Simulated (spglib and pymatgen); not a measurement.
An unreduced description of a crystal follows.

```xyz
6
Lattice="0.0000 -4.8164 4.7696 0.0000 0.0000 4.7696 -4.2197 2.4082 0.0000" Properties=species:S:1:pos:R:3 pbc="T T T"
Pt    -1.7277    -0.2823     5.0033
Pt    -1.7277    -2.9982     7.3881
Pt    -0.2451    -0.5900     2.6185
Pt    -0.2451    -2.6905     5.0033
Ta    -3.0962    -0.5283     2.6185
Ta    -3.0962    -2.7522     5.0033
```

### Question
Find the space group, the conventional cell and the occupied Wyckoff positions.

### Answer
Orthorhombic, point group mmm, Pearson symbol oS12; the primitive cell holds 6 atoms. Sites, in one of the equivalent choices of origin:

Space group Cmcm (No. 63); a = 8.439 Å, b = 4.816 Å, c = 4.770 Å, α = β = γ = 90.00°

```csv
atom,site,symmetry,x,y,z
Ta,4c,m2m,0.0000,0.2309,0.2500
Pt,8g,..m,0.3378,0.2181,0.2500
```

Coordinates from mp-30849 of the Materials Project (computed, not measured). Analysis: spglib and pymatgen, 0.01 Å.
